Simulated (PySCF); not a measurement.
Gas-phase reaction: B2H6 = 2 BH2 + 2 H

Method: PySCF energies plus ideal-gas RRHO corrections (1 bar). S°(298 K) at PBE0/def2-TZVP differs from the NASA 1993 table for BH2 (+14 J/mol/K); whether the harmonic model or the table's entry is off was not settled. † marks an energy on the PBE0/def2-TZVP geometry and frequencies; other levels use their own. CCSD(T) freezes the core. 6-31G* has spherical d functions here. Open shells (unrestricted): BH2 (multiplicity 2), H (multiplicity 2); the rest are closed-shell singlets. B3LYP is the form with VWN-RPA correlation. CCSD(T) isn't extrapolated to the basis-set limit; its ΔH°(298 K) is 1002.4 kJ in def2-SVP and 1028.0 kJ in def2-TZVPP. The harmonic model lacks anharmonicity and excited electronic states, which grow with temperature; levels with a mode under 35 cm⁻¹ are left out.

| level | ΔE electronic, kJ | ΔH°(298 K), kJ | ΔS°(298 K), J/K | ΔG°(600 K), kJ |
|---|---|---|---|---|
| B3LYP/6-31G* | 1098 | 1028 | 386 | 791 |
| BLYP/def2-TZVP† | 1072 | 1003 | 385 | 767 |
| CCSD(T)/def2-TZVPP† | 1097 | 1028 | 385 | 792 |
| HF/def2-TZVP† | 825 | 756 | 385 | 520 |
| PBE/def2-TZVP† | 1107 | 1038 | 385 | 802 |
| PBE0/def2-SVP† | 1103 | 1034 | 385 | 798 |
| PBE0/def2-TZVP | 1100 | 1031 | 385 | 795 |
| r2SCAN/def2-TZVP† | 1094 | 1025 | 385 | 789 |
| LDA/def2-TZVP† | 1256 | 1188 | 385 | 951 |
| ωB97M-V/def2-TZVP† | 1122 | 1053 | 385 | 817 |
| ωB97X-V/def2-TZVP† | 1112 | 1043 | 385 | 807 |
ΔH° is lowest at HF/def2-TZVP† and highest at LDA/def2-TZVP†. No reference value is set beside these.
